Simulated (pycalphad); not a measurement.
All values are pycalphad results on the COST 507 light-alloy database (1999) (1 atm), not direct measurements. No gas phase is included, though pure Mg would boil below 1650 K. The data set is of 1999 and partly superseded. Amounts are mole fractions of atoms.

Problem. Give the equilibrium state of Mg-0.96Cr (at.%) at 1650 K.

Solution. 
```
T = 1650.00 K, P = 101325 Pa, N = 1 mol of atoms
G = -102349 J/mol, H = 51279 J/mol, S = 93.11 J/(mol K)  (SER reference)
chemical potentials (J/mol): Mg -102572, Cr -79335
phase             fraction      x(Mg)      x(Cr)
LIQUID              0.9921     0.9983     0.0017
BCC_A2              0.0079   4.14e-05     1.0000
```

Problem. Give the equilibrium state of Mg-0.96Cr (at.%) at 850 K.

Solution. 
```
T = 850.00 K, P = 101325 Pa, N = 1 mol of atoms
G = -36708 J/mol, H = 15430 J/mol, S = 61.34 J/(mol K)  (SER reference)
chemical potentials (J/mol): Mg -36786, Cr -28650
phase             fraction      x(Mg)      x(Cr)
HCP_A3              0.9904     1.0000   3.54e-05
BCC_A2              0.0096   5.51e-05     0.9999
```

BCC_A2 is bcc; HCP_A3 is hcp.
